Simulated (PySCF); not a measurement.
Gas-phase reaction: SnF3 + 2 BrF ⇌ SnBr2 + 5 F

Energies from PySCF, thermal terms from the rigid-rotor harmonic-oscillator model, ideal gas at 1 bar. † marks an energy on the PBE0/def2-TZVP geometry and frequencies; other levels use their own. MP2 and CCSD(T) freeze the core. Open shells (unrestricted): SnF3 (multiplicity 2), F (multiplicity 2, electronic degeneracy 6); the rest are closed-shell singlets. Spin-orbit splitting is ignored; it lowers the true energy and changes the entropy of F. Sn: scalar-relativistic def2 core potential, no spin-orbit coupling. Br: all electrons, no relativistic terms. SnF3: computed as isolated molecules; such fragments, hydroxides, amides, oligomers or adducts are transient or little studied in the gas. MP2 isn't extrapolated to the basis-set limit; its ΔH°(298 K) is 1000.9 kJ in def2-SVP and 1118.9 kJ in def2-TZVPP. CCSD(T) isn't extrapolated to the basis-set limit; its ΔH°(298 K) is 893.9 kJ in def2-SVP and 1022.4 kJ in def2-TZVPP. The harmonic model lacks anharmonicity and excited electronic states, which grow with temperature; levels with a mode under 35 cm⁻¹ are left out. Soft modes under 120 cm⁻¹ make the harmonic entropy rough for SnBr2.

```csv
level,"ΔE electronic, kJ","ΔH°(298 K), kJ","ΔS°(298 K), J/K","ΔG°(2500 K), kJ"
BLYP/def2-TZVP†,1170,1162,358,228
CCSD(T)/def2-SVP†,901,894,358,-40
CCSD(T)/def2-TZVPP†,1030,1022,358,88
M06-2X/def2-TZVP†,1094,1087,358,152
MP2/def2-SVP†,1008,1001,358,67
PBE/def2-SVP,1169,1163,354,242
PBE/def2-TZVP†,1206,1198,358,264
r2SCAN/def2-TZVP†,1094,1086,358,152
ωB97X-V/def2-TZVP†,1098,1091,358,157
```
ΔH° is lowest at CCSD(T)/def2-SVP† and highest at PBE/def2-TZVP†. No reference value is set beside these.
